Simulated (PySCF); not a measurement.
Gas-phase reaction: c-Si3H6 + 3 O = (H2SiO)3

Energies from PySCF, thermal terms from the rigid-rotor harmonic-oscillator model, ideal gas at 1 bar. † marks an energy on the PBE0/def2-TZVP geometry and frequencies; other levels use their own. CCSD(T) freezes the core. 6-31G* has spherical d functions here. Open shells (unrestricted): O (multiplicity 3, electronic degeneracy 9); the rest are closed-shell singlets. Spin-orbit splitting is ignored; it lowers the true energy and changes the entropy of O. B3LYP is the form with VWN-RPA correlation. c-Si3H6, (H2SiO)3: computed as isolated molecules; such fragments, hydroxides, amides, oligomers or adducts are transient or little studied in the gas. CCSD(T) isn't extrapolated to the basis-set limit. The harmonic model lacks anharmonicity and excited electronic states, which grow with temperature; levels with a mode under 35 cm⁻¹ are left out. Soft modes under 120 cm⁻¹ make the harmonic entropy rough for (H2SiO)3.

```csv
level,"ΔE electronic, kJ","ΔH°(298 K), kJ","ΔS°(298 K), J/K","ΔG°(1600 K), kJ"
B3LYP/6-31G*,-2080,-2045,-433,-1326
B3LYP/def2-TZVP†,-2173,-2138,-441,-1405
CCSD(T)/def2-SVP†,-1999,-1964,-441,-1231
HF/6-31G*,-1542,-1503,-438,-774
M06-2X/def2-TZVP†,-2275,-2240,-441,-1507
PBE/def2-TZVP†,-2185,-2150,-441,-1417
PBE0/def2-SVP†,-2054,-2019,-441,-1286
PBE0/def2-TZVP,-2134,-2098,-441,-1365
LDA/def2-TZVP†,-2516,-2480,-441,-1748
ωB97M-V/def2-TZVP†,-2234,-2199,-441,-1466
ωB97X-V/def2-TZVP†,-2210,-2174,-441,-1442
```
ΔH° is lowest at LDA/def2-TZVP† and highest at HF/6-31G*. No reference value is set beside these.
